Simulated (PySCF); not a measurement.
## C$_{2}$H$_{2}$, SMILES `[C]=C` (charge 0, multiplicity 1)

Method: PBE-D3(BJ)/def2-TZVP // B3LYP-D3(BJ)/def2-TZVP (PySCF 2.14.0).

| Property | Result |
|---|---|
| HOMO | -6.93 eV |
| dipole moment | 2.57 D |
| HOMO–LUMO gap | 2.96 eV |
| LUMO | -3.97 eV |
| total energy | -77.1807 Ha |
| cost | about 4 core-seconds (a rough figure) |

```xyz
4

C      1.2416    -0.0669    -0.0282
C     -0.0470     0.0020     0.0011
H     -0.6492    -0.9034     0.0079
H     -0.5454     0.9683     0.0193
```
Charge 0, spin multiplicity 1.
